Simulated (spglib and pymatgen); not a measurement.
Space group Pnma (No. 62); a = 6.5386 Å, b = 5.0736 Å, c = 9.8070 Å, α = β = γ = 90.00°

```csv
atom,site,symmetry,x,y,z
Ho,4c,.m.,0.4660,0.2500,0.2152
Ho,4c,.m.,0.1784,0.7500,0.0571
Re,4c,.m.,0.2198,0.7500,0.3665
C,4c,.m.,0.1770,0.2500,0.0497
C,4c,.m.,0.0478,0.2500,0.7410
```

Task: Do the factor-group analysis of the Γ-point phonons.

Result: Point group mmm, 20 atoms in the primitive cell, 60 modes. Γ = 10Ag + 5B1g + 10B2g + 5B3g + 5Au + 10B1u + 5B2u + 10B3u. Acoustic: B1u + B2u + B3u. IR active: 9B1u + 4B2u + 9B3u. Raman active: 10Ag + 5B1g + 10B2g + 5B3g. Silent: 5Au. (Labels as in phonopy's character tables, standard setting.)

Structure: Materials Project mp-1184737, relaxed with DFT. By spglib and pymatgen, symprec 0.01 Å.
